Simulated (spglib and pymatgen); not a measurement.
Space group P4/mbm (No. 127); a = b = 7.584 Å, c = 3.905 Å, α = β = γ = 90.00°

| atom | site | symmetry | x | y | z |
|---|---|---|---|---|---|
| Nd | 4h | m.2m | 0.1689 | 0.3311 | 0.5000 |
| Cd | 2a | 4/m.. | 0.0000 | 0.0000 | 0.0000 |
| Rh | 4g | m.2m | 0.3666 | 0.1334 | 0.0000 |

In the conventional cell, repeated periodically, the Nd atom at (0.1689, 0.3311, 0.5000) of the first cell is replaced by Sc; no atom relaxes.

Question: Which space group has the crystal after this change?

Answer: Orthorhombic, point group mm2 (order 4, from 16), Pearson symbol oS20. (No energy is implied.) Sites in one of the equivalent settings:

Space group Amm2 (No. 38); a = 3.905 Å, b = 10.726 Å, c = 10.726 Å, α = 90.00°, β = 90.00°, γ = 90.00°

```json
[
 {"atom": "Nd", "site": "4e", "symmetry": "m..", "x": "0.5000", "y": "0.3311", "z": "0.5000"},
 {"atom": "Nd", "site": "2b", "symmetry": "mm2", "x": "0.5000", "y": "0.5000", "z": "0.8311"},
 {"atom": "Sc", "site": "2b", "symmetry": "mm2", "x": "0.5000", "y": "0.5000", "z": "0.1689"},
 {"atom": "Cd", "site": "4d", "symmetry": "m..", "x": "0.0000", "y": "0.2500", "z": "0.2500"},
 {"atom": "Rh", "site": "4d", "symmetry": "m..", "x": "0.0000", "y": "0.3666", "z": "0.0000"},
 {"atom": "Rh", "site": "2a", "symmetry": "mm2", "x": "0.0000", "y": "0.0000", "z": "0.8666"},
 {"atom": "Rh", "site": "2a", "symmetry": "mm2", "x": "0.0000", "y": "0.0000", "z": "0.1334"}
]
```

Coordinates from mp-1205619 of the Materials Project (computed, not measured). (spglib and pymatgen; tolerance 0.01 Å.)
